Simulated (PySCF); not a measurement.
One ligand Y is varied and pulled off as a radical: Zn(F)1–Y. All species are isolated molecules in the gas phase. One relaxed conformer stands for each flexible species; it need not be the lowest. Multiplicities are imposed; where one is given, others were not computed. Strings in code marks are SMILES.

The charge on the central atom (Mulliken) from two functionals at the same geometries (PBE-D3(BJ)/def2-SVP), both in PySCF: PBE-D3(BJ)/def2-TZVP and TPSSh-D3(BJ)/def2-TZVP. 

| species | PBE-D3(BJ)/def2-TZVP (e) | TPSSh-D3(BJ)/def2-TZVP (e) |
|---|---|---|
| Y = F ([Zn(F)2]) | 0.83 | 0.93 |
| Y = Br ([Zn(F)(Br)]) | 0.64 | 0.73 |
| Y = NH2 ([Zn(F)(NH2)]) | 0.55 | 0.63 |
| Y = CH3 | 0.50 | 0.57 |

Over these rows, drawn at random from the members with no instability flagged (it was tested for open shells, ions and some series alone), PBE minus TPSSh-D3(BJ): mean -0.09 e, from -0.09 e to -0.07 e.
